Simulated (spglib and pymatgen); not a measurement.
## TmMn$_{2}$: one structure

The cell below is in an arbitrary setting: basis, origin, orientation and order of atoms are not standard.

```yaml
crystal:
  lattice:
    - [-2.80403, 4.85671, 8.72395]
    - [-5.60805, 0.00000, 8.72395]
    - [5.60805, 0.00000, 0.00000]
  atoms:
    - { symbol: Mn, position: [0.73480, 0.63940, 0.37413] }
    - { symbol: Mn, position: [0.08005, 0.79415, 0.21938] }
    - { symbol: Mn, position: [0.90743, 0.71677, 0.79676] }
    - { symbol: Mn, position: [0.90743, 0.21677, 0.29676] }
    - { symbol: Mn, position: [0.25268, 0.12152, 0.37413] }
    - { symbol: Mn, position: [0.08005, 0.79415, 0.70151] }
    - { symbol: Mn, position: [0.73480, 0.63940, 0.89201] }
    - { symbol: Mn, position: [0.56218, 0.31202, 0.21938] }
    - { symbol: Tm, position: [0.24076, 0.32404, 0.07069] }
    - { symbol: Tm, position: [0.57409, 0.10951, 0.52282] }
    - { symbol: Tm, position: [0.24076, 0.94284, 0.68949] }
    - { symbol: Tm, position: [0.57409, 0.49071, 0.90402] }
```

**Question.** Reduce this cell to its standard setting and name the space group.

**Answer.** Hexagonal, point group 6/mmm, Pearson symbol hP12; the primitive cell holds 12 atoms. Sites, in one of the equivalent choices of origin:

Space group P6₃/mmc (No. 194); a = 5.608 Å, b = 5.608 Å, c = 8.724 Å, α = 90.00°, β = 90.00°, γ = 120.00°

| atom | site | symmetry | x | y | z |
|---|---|---|---|---|---|
| Tm | 4f | 3m. | 0.3333 | 0.6667 | 0.0594 |
| Mn | 2a | -3m. | 0.0000 | 0.0000 | 0.0000 |
| Mn | 6h | mm2 | 0.3453 | 0.1726 | 0.2500 |

Coordinates from mp-30786 of the Materials Project (computed, not measured). Worked out with spglib and pymatgen to 0.01 Å.
